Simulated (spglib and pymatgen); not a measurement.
```cif
data_Cs20Ga12Se28
_chemical_formula_sum 'Cs20 Ga12 Se28'
_space_group_name_H-M_alt 'C2/m'
_space_group_IT_number 12
_space_group_name_Hall '-C 2y'
_cell_length_a 18.34243
_cell_length_b 13.02205
_cell_length_c 9.76109
_cell_angle_alpha 90.000
_cell_angle_beta 108.057
_cell_angle_gamma 90.000
loop_
_atom_site_label
_atom_site_type_symbol
_atom_site_symmetry_multiplicity
_atom_site_Wyckoff_symbol
_atom_site_fract_x
_atom_site_fract_y
_atom_site_fract_z
_atom_site_occupancy
Cs1 Cs 8 j 0.23200 0.20690 0.28120 1
Cs2 Cs 4 g 0.00000 0.28660 0.00000 1
Cs3 Cs 4 h 0.50000 0.34950 0.50000 1
Cs4 Cs 4 i 0.42510 0.00000 0.30710 1
Ga1 Ga 4 i 0.28680 0.50000 0.18320 1
Ga2 Ga 4 i 0.42830 0.50000 0.05760 1
Ga3 Ga 4 i 0.15270 0.50000 0.33530 1
Se1 Se 8 j 0.35620 0.35870 0.11420 1
Se2 Se 4 i 0.20420 0.00000 0.56670 1
Se3 Se 4 i 0.06460 0.00000 0.18670 1
Se4 Se 4 i 0.14970 0.50000 0.07650 1
Se5 Se 8 j 0.09790 0.34830 0.39440 1
```

Task: Treat the ions as point charges Cs +1, Ga +3, Se -2: what are the Madelung potentials and the lattice sum per formula unit?

Result: Ewald energy -251.56 eV per Cs5Ga3Se7 (-24272 kJ/mol). Potentials: Cs (8j) -7.22 V, Cs (4g) -7.11 V, Cs (4h) -8.64 V, Cs (4i) -7.75 V, Ga (4i at 0.287, 0.500, 0.183) -23.32 V, Ga (4i at 0.428, 0.500, 0.058) -22.60 V, Ga (4i at 0.153, 0.500, 0.335) -25.37 V, Se (8j at 0.356, 0.359, 0.114) 19.50 V, Se (4i at 0.204, 0.000, 0.567) 18.00 V, Se (4i at 0.065, 0.000, 0.187) 18.94 V, Se (4i at 0.150, 0.500, 0.076) 18.91 V, Se (8j at 0.098, 0.348, 0.394) 15.39 V (zero of potential: the cell average). This is the point-charge term alone, without repulsion, polarisation or covalency.

Structure: Materials Project mp-1193337, relaxed with DFT. By spglib and pymatgen, symprec 0.01 Å.
